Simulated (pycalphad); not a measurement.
CALPHAD calculation (pycalphad, COST 507 light-alloy database (1999)), 1 atm. The data set is of 1999 and partly superseded. Amounts are mole fractions of atoms. Kinetics are ignored, which matters at the lower temperatures.

Task: Give the equilibrium state of Al-0.4Mg-6.76Li (at.%) at 420 K.

Result: fcc, fraction 0.881, with 0.45 Mg, 1.3 Li at.%; ALLI, fraction 0.119, with <0.01 Mg, 47.4 Li at.%.

Database names, with the compositions (at.%) that they take in these runs: ALLI: Al 52 Li 47.
